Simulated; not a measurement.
## 1T-CdClBr monolayer in a perpendicular field

Aim: how the 1T-CdClBr monolayer screens a field along its normal, and what the field does to its bands. A positive field points along +c.

Calculated with an electronic-structure code; plane-wave DFT, PBE-D3(BJ), built-in PAW.

## (1) The starting structure

The cell holds 3 atoms: 1 Br, 1 Cd and 1 Cl. Its edges and angles: a = 3.990 Å, b = 3.990 Å, c = 35.174 Å, α = 90.0°, β = 90.0°, γ = 120.0°. Vacuum lies along c.

## (2) Relaxation

The starting cell is a guess, so the in-plane lattice and the atoms are relaxed first, with the slab cut off from its images along the normal.

input.yaml reads:

```yaml
crystal:
  lattice:
    - [3.99, 0.0, 0.0]
    - [-1.995, 3.4554413611, 0.0]
    - [0.0, 0.0, 35.173852475]
  atoms:
    - { symbol: Br, position: [0.6666666667, 0.3333333333, 0.4705199697] }
    - { symbol: Cd, position: [0.0, 0.0, 0.5040512777] }
    - { symbol: Cl, position: [0.3333333333, 0.6666666667, 0.5294800303] }
  periodic: [true, true, false]
kpoints:
  mp_grid: { grid: [12, 12, 1] }
hamiltonian:
  xc: pbe
  dispersion: d3bj
scf:
  occupations: { method: fermi_dirac, width: 0.05 }
  convergence: { dr2_threshold: 1.0e-09 }
relax:
  f_tol: 0.004
  max_steps: 90
  cell: {}
output:
  write_potential: true
  write_density: true
  volumetric_format: npy
```

The run is started by

```console
$ dft run input.yaml --threads 2 --pin off --max-ram 3072MiB --backend cpu --events-out ev --progress --plain --runs-dir out
```

Numbers of over 12 decimals in the logs are rounded to 6 here.

The log of the run:

```text
Warning: relax.cell: scf.convergence.dr2_threshold = 1e-9 eV is looser than the 2.05792491257e-10 eV advised for a relaxation that steers and ends on the stress (1e-10 eV for each atom of the cell: 3, times the square of relax.cell.stress_2d_tol = 0.05 N/m over 12.1 Å (the atoms' height at the walk's start and 5 Å past either face), 4.141e-2 GPa, over a crystal's default 0.05). What an SCF threshold leaves in a stress goes as its square root, and in the free energy as the threshold itself, and one threshold admits the most on a small cell: [figures from the program's tests cut] Set scf.convergence.dr2_threshold to 2.05792491257e-10 eV or tighter. [rest of the remark cut]
Engine: dft, aarch64-unknown-linux-gnu
Pseudopotentials: kind: paw
Pseudopotential: Br, paw, valence charge 7, recommended cutoff 420 eV (normal), Br.paw
Pseudopotential: Cd, paw, valence charge 20, recommended cutoff 420 eV (normal), Cd.paw
Pseudopotential: Cl, paw, valence charge 7, recommended cutoff 420 eV (normal), Cl.paw
Functional definition: PBE
  parameter kappa = 0.804
  parameter beta = 0.066725
  exchange = pbe_x(kappa = kappa, mu = beta*pi^2/3)
  correlation = pbe_c(beta = beta)
Crystal: 3 atoms, lattice volume = 484.949 Å³
Basis set: ecut = 420 eV, 9561 PW (Γ), exchange–correlation on 54×54×480 points (8 copies of the dense FFT grid, shifted against one another)
Bands: 21, of which v1, the nominal top of the filled ones, is band 17 counted from 1 (16 counted from 0)
Symmetry: 6 space group operations
Space group: P3m1 (ITA 156), of the structure as read, at distance tolerance 7.9e-5 Å
k-points: 19 of 144 (time reversal used)
Non-local potential: Br, projectors of the file, l = 0: 2, l = 1: 2, l = 2: 2
Non-local potential: Cd, projectors of the file, l = 0: 3, l = 1: 2, l = 2: 2, l = 3: 1
Non-local potential: Cl, projectors of the file, l = 0: 2, l = 1: 2, l = 2: 2
PAW form: soft (Blöchl's): semilocal exchange-correlation on the pseudo side does not see the compensation charge
PAW one-centre angular grid: Br, 110 points (default); XC on 64 Gauss nodes
PAW one-centre angular grid: Cd, 590 points (default); XC on 64 Gauss nodes
PAW one-centre angular grid: Cl, 110 points (default); XC on 64 Gauss nodes
Initial density: superposition of atomic densities (neutral atoms: chi_scale 0, normalization atom), corrected by the library's trained network
Initial wavefunctions: pseudopotential atomic-orbital guess
Functional: x = pbe(κ = 0.804, μ = 0.219515), c = pbe(β = 0.066725)
SCF iter   1: F=—  HF=-12119.340224 eV  |F-HF|=—  |Δ(HF+E_count)|=         —  Δρ=4.99e-4  dr2=4.34e-3  ethr=1.77e-3  ⟨swp⟩=16.4  Hψ=3537  notcnv=0
preconditioner: auto → Resta (q_TF=auto, 1.752 Å⁻¹)  ε∞=1.5  [insulator: Δε(μ)=3.559 eV  Ē_g=12.577 eV  σ=0.050 eV  W_gap=1.00  n_scr=18 (ndim 8)  ℏωp=8.6 eV  f_vac=0.833  D(μ)=0.00/eV (n_scr^D=0)  ε∞_Penn≈1.5  vacuum switching on, ρ_ref=1.1e-2 e/Å³]
SCF iter   2: F=—  HF=-12119.341067 eV  |F-HF|=—  |Δ(HF+E_count)|=   8.43e-4  Δρ=3.20e-4  dr2=1.21e-3  ethr=1.28e-5  ⟨swp⟩=3.8  Hψ=1326  notcnv=0
SCF iter   3: F=—  HF=-12119.341005 eV  |F-HF|=—  |Δ(HF+E_count)|=   6.16e-5  Δρ=1.47e-4  dr2=1.56e-4  ethr=3.56e-6  ⟨swp⟩=3.1  Hψ=788  notcnv=0
SCF iter   4: F=—  HF=-12119.341235 eV  |F-HF|=—  |Δ(HF+E_count)|=   2.30e-4  Δρ=4.54e-5  dr2=1.38e-5  ethr=4.57e-7  ⟨swp⟩=3.6  Hψ=870  notcnv=0
SCF iter   5: F=—  HF=-12119.341285 eV  |F-HF|=—  |Δ(HF+E_count)|=   4.98e-5  Δρ=1.65e-5  dr2=1.42e-6  ethr=4.06e-8  ⟨swp⟩=3.4  Hψ=931  notcnv=0
SCF iter   6: F=—  HF=-12119.341357 eV  |F-HF|=—  |Δ(HF+E_count)|=   7.24e-5  Δρ=5.71e-6  dr2=1.32e-7  ethr=4.17e-9  ⟨swp⟩=3.1  Hψ=908  notcnv=0
SCF iter   7: F=—  HF=-12119.341357 eV  |F-HF|=—  |Δ(HF+E_count)|=   2.78e-8  Δρ=1.60e-6  dr2=9.43e-9  ethr=3.89e-10  ⟨swp⟩=2.6  Hψ=820  notcnv=0
SCF iter   8: F=-12119.341357 eV  HF=-12119.341357 eV  |F-HF|=4.77e-9  |Δ(HF+E_count)|=   2.03e-8  Δρ=3.09e-7  dr2=2.86e-10  ethr=2.94e-12  ⟨swp⟩=10.1  Hψ=3799  notcnv=0
SCF 1 converged in 8 iterations: F = -12119.341357 eV  dr2 = 2.86e-10
  greatest PAW one-centre occupation: 1.000 electrons in one spin orbital (limit 2), on the Cd atom at site 1 (counted from 0), in its partial waves of l = 0
relax step   1: F+E_penalty+E_count = -12119.34135713 eV  Δ(F+E_penalty+E_count) = +0.000e0 eV  max|allowed force component| = 3.152e0 eV/Å  Δτ_max = 0.0000 Å  P = +9.394 N/m  Ω = 484.949 Å³  fix = [c, alpha, beta]  reactions: c +0.000 N/m  (8 SCF iters, accepted)
Crystal: 3 atoms, lattice volume = 491.597 Å³
Basis set: ecut = 420 eV, 9669 PW (Γ), exchange–correlation on 54×54×480 points (8 copies of the dense FFT grid, shifted against one another)
Initial density: handed on by an earlier stage of this run
Initial wavefunctions: those handed on with the density
iter 1 solved again at ethr=1.03e-4 eV; its pass at ethr=3.10e-3 eV (dr2=3.51e-2 eV) is discarded
SCF iter   1: F=—  HF=-12120.306049 eV  |F-HF|=—  |Δ(HF+E_count)|=         —  Δρ=2.61e-3  dr2=3.32e-2  ethr=1.03e-4  ⟨swp⟩=2.9  Hψ=3248  notcnv=0
preconditioner: auto → Resta (q_TF=auto, 1.748 Å⁻¹)  ε∞=1.5  [insulator: Δε(μ)=3.587 eV  Ē_g=12.279 eV  σ=0.050 eV  W_gap=1.00  n_scr=18 (ndim 8)  ℏωp=8.5 eV  f_vac=0.825  D(μ)=0.00/eV (n_scr^D=0)  ε∞_Penn≈1.5  vacuum switching on, ρ_ref=1.1e-2 e/Å³]
SCF iter   2: F=—  HF=-12120.297743 eV  |F-HF|=—  |Δ(HF+E_count)|=   8.31e-3  Δρ=1.26e-3  dr2=3.92e-3  ethr=9.77e-5  ⟨swp⟩=2.4  Hψ=620  notcnv=0
SCF iter   3: F=—  HF=-12120.297665 eV  |F-HF|=—  |Δ(HF+E_count)|=   7.74e-5  Δρ=4.33e-4  dr2=1.00e-3  ethr=1.15e-5  ⟨swp⟩=2.3  Hψ=670  notcnv=0
SCF iter   4: F=—  HF=-12120.297613 eV  |F-HF|=—  |Δ(HF+E_count)|=   5.17e-5  Δρ=1.54e-4  dr2=3.23e-4  ethr=2.94e-6  ⟨swp⟩=3.2  Hψ=720  notcnv=0
SCF iter   5: F=—  HF=-12120.297558 eV  |F-HF|=—  |Δ(HF+E_count)|=   5.57e-5  Δρ=4.73e-5  dr2=7.43e-6  ethr=9.49e-7  ⟨swp⟩=2.4  Hψ=565  notcnv=0
SCF iter   6: F=—  HF=-12120.297538 eV  |F-HF|=—  |Δ(HF+E_count)|=   1.98e-5  Δρ=1.84e-5  dr2=1.14e-6  ethr=2.18e-8  ⟨swp⟩=3.3  Hψ=890  notcnv=0
SCF iter   7: F=—  HF=-12120.297619 eV  |F-HF|=—  |Δ(HF+E_count)|=   8.08e-5  Δρ=4.41e-6  dr2=6.66e-8  ethr=3.34e-9  ⟨swp⟩=2.5  Hψ=705  notcnv=0
SCF iter   8: F=—  HF=-12120.297619 eV  |F-HF|=—  |Δ(HF+E_count)|=   3.78e-8  Δρ=8.95e-7  dr2=4.81e-9  ethr=1.96e-10  ⟨swp⟩=3.5  Hψ=883  notcnv=0
SCF iter   9: F=-12120.297619 eV  HF=-12120.297619 eV  |F-HF|=1.01e-9  |Δ(HF+E_count)|=   1.10e-9  Δρ=2.19e-7  dr2=2.74e-10  ethr=2.94e-12  ⟨swp⟩=11.9  Hψ=3220  notcnv=0
SCF 2 converged in 9 iterations: F = -12120.297619 eV  dr2 = 2.74e-10
[...]
SCF iter   5: F=—  HF=-12120.622831 eV  |F-HF|=—  |Δ(HF+E_count)|=   3.26e-5  Δρ=5.88e-5  dr2=1.06e-5  ethr=9.23e-7  ⟨swp⟩=2.6  Hψ=610  notcnv=0
SCF iter   6: F=—  HF=-12120.622839 eV  |F-HF|=—  |Δ(HF+E_count)|=   8.22e-6  Δρ=1.16e-5  dr2=6.02e-7  ethr=3.12e-8  ⟨swp⟩=2.9  Hψ=767  notcnv=0
SCF iter   7: F=—  HF=-12120.622915 eV  |F-HF|=—  |Δ(HF+E_count)|=   7.57e-5  Δρ=2.95e-6  dr2=3.04e-8  ethr=1.77e-9  ⟨swp⟩=3.5  Hψ=860  notcnv=0
SCF iter   8: F=—  HF=-12120.622915 eV  |F-HF|=—  |Δ(HF+E_count)|=   1.94e-8  Δρ=8.13e-7  dr2=1.97e-9  ethr=8.93e-11  ⟨swp⟩=2.8  Hψ=792  notcnv=0
SCF iter   9: F=-12120.622915 eV  HF=-12120.622915 eV  |F-HF|=9.00e-10  |Δ(HF+E_count)|=   2.68e-9  Δρ=2.53e-7  dr2=2.03e-10  ethr=2.94e-12  ⟨swp⟩=11.3  Hψ=3015  notcnv=0
SCF 3 converged in 9 iterations: F = -12120.622915 eV  dr2 = 2.03e-10
relax step   3: F+E_penalty+E_count = -12120.62291478 eV  Δ(F+E_penalty+E_count) = -3.253e-1 eV  max|allowed force component| = 4.897e-1 eV/Å  Δτ_max = 0.1934 Å  P = +0.267 N/m  Ω = 486.001 Å³  energy of the carried Pulay correction = -3.430e-5 eV  fix = [c, alpha, beta]  reactions: c +0.000 N/m  (9 SCF iters, accepted)
[...]
relax step   4: F+E_penalty+E_count = -12120.65957399 eV  Δ(F+E_penalty+E_count) = -3.666e-2 eV  max|allowed force component| = 6.418e-2 eV/Å  Δτ_max = 0.0939 Å  P = -0.306 N/m  Ω = 476.989 Å³  energy of the carried Pulay correction = +2.637e-4 eV  fix = [c, alpha, beta]  reactions: c -0.000 N/m  (8 SCF iters, accepted)
[...]
relax step   5: F+E_penalty+E_count = -12120.66149254 eV  Δ(F+E_penalty+E_count) = -1.919e-3 eV  max|allowed force component| = 3.224e-2 eV/Å  Δτ_max = 0.0156 Å  P = -0.225 N/m  Ω = 473.149 Å³  energy of the carried Pulay correction = +3.936e-4 eV  fix = [c, alpha, beta]  reactions: c -0.000 N/m  (7 SCF iters, accepted)
[...]
relax step   6: F+E_penalty+E_count = -12120.66226173 eV  Δ(F+E_penalty+E_count) = -7.692e-4 eV  max|allowed force component| = 2.170e-2 eV/Å  Δτ_max = 0.0061 Å  P = -0.068 N/m  Ω = 469.871 Å³  energy of the carried Pulay correction = +5.059e-4 eV  fix = [c, alpha, beta]  reactions: c -0.000 N/m  (7 SCF iters, accepted)
[...]
relax step   7: F+E_penalty+E_count = -12120.66235961 eV  Δ(F+E_penalty+E_count) = -9.788e-5 eV  max|allowed force component| = 2.687e-3 eV/Å  Δτ_max = 0.0022 Å  P = -0.001 N/m  Ω = 469.205 Å³  energy of the carried Pulay correction = +5.288e-4 eV  fix = [c, alpha, beta]  reactions: c -0.000 N/m  (6 SCF iters, accepted)
Initial wavefunctions: pseudopotential atomic-orbital guess (no wavefunctions were taken with the density)
iter 1 solved again at ethr=2.33e-6 eV; its pass at ethr=3.10e-3 eV (dr2=7.92e-4 eV) is discarded
SCF iter   1: F=—  HF=-12120.661814 eV  |F-HF|=—  |Δ(HF+E_count)|=         —  Δρ=2.51e-5  dr2=4.93e-7  ethr=2.33e-6  ⟨swp⟩=4.2  Hψ=5016  notcnv=0
eigensolver tolerance schedule: the retry pair's looser diagonalisation over-reported the residual by 1605.45 of it (diagonalisation noise at an unbounded share of the residual, at the tolerance the schedule requests for it); recorded, not acted on — ethr = c·dr2/N_el stays at c = 1.0e-1
preconditioner: auto → Resta (q_TF=auto, 1.762 Å⁻¹)  ε∞=1.5  [insulator: Δε(μ)=3.351 eV  Ē_g=12.082 eV  σ=0.050 eV  W_gap=1.00  n_scr=18 (ndim 8)  ℏωp=8.7 eV  f_vac=0.810  D(μ)=0.00/eV (n_scr^D=0)  ε∞_Penn≈1.5  vacuum switching on, ρ_ref=1.1e-2 e/Å³]
SCF iter   2: F=—  HF=-12120.661885 eV  |F-HF|=—  |Δ(HF+E_count)|=   7.18e-5  Δρ=1.14e-5  dr2=1.24e-7  ethr=1.45e-9  ⟨swp⟩=4.9  Hψ=1371  notcnv=0
SCF iter   3: F=—  HF=-12120.661885 eV  |F-HF|=—  |Δ(HF+E_count)|=   1.41e-7  Δρ=3.16e-6  dr2=8.12e-8  ethr=3.64e-10  ⟨swp⟩=2.4  Hψ=636  notcnv=0
SCF iter   4: F=—  HF=-12120.661885 eV  |F-HF|=—  |Δ(HF+E_count)|=   5.03e-9  Δρ=1.18e-6  dr2=1.27e-8  ethr=2.39e-10  ⟨swp⟩=3.4  Hψ=698  notcnv=0
SCF iter   5: F=-12120.661885 eV  HF=-12120.661885 eV  |F-HF|=7.24e-10  |Δ(HF+E_count)|=  7.44e-10  Δρ=3.65e-7  dr2=4.19e-10  ethr=2.94e-12  ⟨swp⟩=14.2  Hψ=3785  notcnv=0
SCF 8 converged in 5 iterations: F = -12120.661885 eV  dr2 = 4.19e-10
relax step   8: F+E_penalty+E_count = -12120.66188543 eV  Δ(F+E_penalty+E_count) = +4.742e-4 eV  max|allowed force component| = 2.726e-3 eV/Å  Δτ_max = 0.0000 Å  P = -0.003 N/m  Ω = 469.205 Å³  fix = [c, alpha, beta]  reactions: c -0.000 N/m  stress off target by 3.19e-3 N/m on what of the cell is left free  SCF on the basis re-selected at this cell (its energy is not comparable with the rows above)  (5 SCF iters)
basis re-selected at this cell: Δ(F+E_penalty+E_count) = +4.742e-4 eV, ΔP = -0.002 N/m vs the last step (what re-selecting the basis moved, of the pressure what is left beyond the Pulay correction that the steps carried, after the strain that the cell walked since its last selection, with what the two solves' SCF thresholds leave and, on support functions, any second-order correction that the steps lacked; it is no m [...]
WARN: The output density's exchange-correlation potential varies sharply where the density is thin. Do not read a vacuum level from v_tot or v_xc, or from such a field of the output density. On a cell that repeats whose density bears no net charge and no dipole along the vacuum's axis use v_es (v_loc + v_h of the components); under efield.dipole_correction with no amplitude use v_es + v_field, which holds any externa [...]
SCF converged after 5 iterations
Free energy (F): -12120.661885 eV
Harris-Foulkes:  -12120.661885 eV  (|F-HF|=7.24e-10)
Internal energy: -12120.661885 eV  (E = F + TS)
E sigma→0 (E₀):  -12120.661885 eV
Fermi energy:    -5.602914 eV
--- Per-component energies (eV) ---
  E_band       = -959.576635
  E_kinetic    = 798.273867
  E_local      = -63254.690818  (includes V_loc(G=0)·N_el)
  E_nonlocal   = 134.097355
  E_hartree    = 31179.805187
  E_xc         = -547.022423
  E_vxc        = -445.445619  (∫ρ·V_xc dr)
  E_paw        = -6991.002115  (= ΣΔE_a)
  E_vpaw       = -551.422129  (= ΣTr[D̂ρ^β])
  E_aug_tail   = 0.000103  (compensation charges beyond the density's cutoff)
  E_ewald      = 26560.448313
  E_disp       = -0.571354  (pairwise vdW)
  E_smearing   = -0.000000  (= −TS)
  E_closure    = 0.000000  (closes the sum)
  Σ components = -12120.661885   (vs F -12120.661885, Δ=0.00e0)
--- Forces (eV/Å), atoms counted from 1 ---
  atom   1  Br     0.00000000     0.00000000    -0.00272587
  atom   2  Cd     0.00000000    -0.00000000     0.00116916
  atom   3  Cl     0.00000000     0.00000000     0.00155580
  max |Σ_I F_I| component: 9.09e-7 eV/Å
--- 2D stress c σ (N/m, compression-positive) ---
       -0.003194      -0.000000      -0.000000
       -0.000000      -0.003194      -0.000000
       -0.000000      -0.000000      -0.000000
  P = ½ c Tr σ = -0.0032 N/m
--- Band table (eV; the first three rows and the last of 19) ---
  k-point 0: bands = [... 13 lower, -8.2845, -8.2845, -7.3283, -7.3283, -3.9770, -1.7559 (-1.7559°), -0.3645, -0.1717]
  k-point 1: bands = [... 13 lower, -8.3279, -8.2596, -7.5359, -7.3545, -3.7782, -1.4972 (-1.4972°), -0.3062, -0.1234]
  k-point 2: bands = [... 13 lower, -8.4509, -8.2006, -7.9781, -7.4170, -3.3566, -0.9770 (-0.9770°), -0.2374, 0.0604]
  k-point 18: bands = [... 13 lower, -9.5584, -9.2983, -8.0535, -7.8049, -2.7594, 0.3250, 0.4101, 1.7036]
  ° read free of the cell's end (the report's vacuum.weakly_bound_levels)
--- Relaxed structure (7 steps of the walk, 7 accepted, 1 SCFs on fresh bases) ---
  F+E_penalty+E_count = -12120.66188543 eV   max|allowed force component| = 2.726e-3 eV/Å   (the final SCF, on the basis selected at the relaxed cell)
  cell:  # Å, volume = 469.2055 Å³
    - [3.924698, 0, 0]
    - [-1.962349, 3.398888, 0]
    - [0, 0, 35.173852475]
  atoms:
    - { symbol: Br, position: [0.666667, 0.333333, 0.457252] }
    - { symbol: Cd, position: [-1.6334041693378927e-19, -3.266808338675792e-19, 0.503184] }
    - { symbol: Cl, position: [0.333333, 0.666667, 0.543615] }
```

Run time: 74 s. Hardware: 2 threads of Arm Neoverse V1, shared host; peak memory 0.67 GiB.

Relaxation path:

```tsv
step	energy less that of the first step (eV)	largest force component (eV/Å)	volume (Å³)
1	0.0000	3.1517	484.95
2	-0.9563	1.6239	491.60
3	-1.2816	0.4897	486.00
4	-1.3182	0.0642	476.99
5	-1.3201	0.0322	473.15
6	-1.3209	0.0217	469.87
7	-1.3210	0.0027	469.21
8*	-1.3205	0.0027	469.21
```

Relaxation steps marked * repeat the geometry before them on a plane-wave basis chosen anew for their cell, so energy and pressure can jump there.

The run keeps the 6 symmetry operations that it works with, so distortions that break them were not tested.

```tsv
cell as run	before	after	change
a (Å)	3.990	3.925	-1.6 %
b (Å)	3.990	3.925	-1.6 %
```

The atoms that moved most (Å, along periodic axes as changes of fractional coordinates times the final cell, across vacuum about the mean position):

```tsv
atom	dx	dy	dz	length
Cl3	0.000	0.000	0.497	0.497
Br1	0.000	0.000	-0.467	0.467
Cd2	0.000	0.000	-0.031	0.031
```

The relaxed structure:

```xyz
3
Lattice="3.9247 0.0000 0.0000 -1.9623 3.3989 0.0000 0.0000 0.0000 35.1739" Properties=species:S:1:pos:R:3
Br    1.9623    1.1330   16.0833
Cd    0.0000    0.0000   17.6989
Cl    0.0000    2.2659   19.1210
```

This step gave:

```yaml
gap_on_the_k_mesh: 3.351 eV
```

The lattice constant a goes from 3.990 to 3.925 Å.

[end of part 1 of 2]

[Logs are printed without paths, hosts, clocks, repeated set-up lines and the standing remarks that a program may print on its own settings, such as how far it seeks lower states.]

[Hosts, paths, dates, database ids (printed as entryN), source tags and the programs' standing remarks are cut or masked in the printed files.]

[Maps of the electrostatic potential energy from the program leave out the sawtooth potential of an applied field or a dipole correction, so their vacuum need not be flat; planar profiles and work functions include it.]
